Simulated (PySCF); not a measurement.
Gas-phase reaction: 5 SnF4 + SnH2 = 2 HF + 6 SnF3

Method: PySCF energies plus ideal-gas RRHO corrections (1 bar). † marks an energy on the PBE0/def2-TZVP geometry and frequencies. CCSD(T) freezes the core. Open shells (unrestricted): SnF3 (multiplicity 2); the rest are closed-shell singlets. Sn: scalar-relativistic def2 core potential, no spin-orbit coupling. SnH2, SnF3: computed as isolated molecules; such fragments, hydroxides, amides, oligomers or adducts are transient or little studied in the gas. CCSD(T) isn't extrapolated to the basis-set limit; its ΔH°(298 K) is 419.7 kJ in def2-SVP and 415.2 kJ in def2-TZVPP. The harmonic model lacks anharmonicity and excited electronic states, which grow with temperature; levels with a mode under 35 cm⁻¹ are left out.

ΔH° and ΔS° at 298 K: BLYP/def2-TZVP† 214 kJ, 391 J/K; CCSD(T)/def2-SVP† 420 kJ, 391 J/K; CCSD(T)/def2-TZVPP† 415 kJ, 391 J/K.

Task: With the heat capacities included, give log10 K (1 bar) at 800, 1000, 1200, 1800, 2500 K from BLYP/def2-TZVP†, CCSD(T)/def2-SVP†, CCSD(T)/def2-TZVPP†.

Result: 
| T (K) | BLYP/def2-TZVP† | CCSD(T)/def2-SVP† | CCSD(T)/def2-TZVPP† |
|---|---|---|---|
| 800 | 6.3 | -7.1 | -6.8 |
| 1000 | 9.0 | -1.8 | -1.5 |
| 1200 | 10.7 | 1.7 | 1.9 |
| 1800 | 13.4 | 7.4 | 7.6 |
| 2500 | 14.8 | 10.5 | 10.6 |
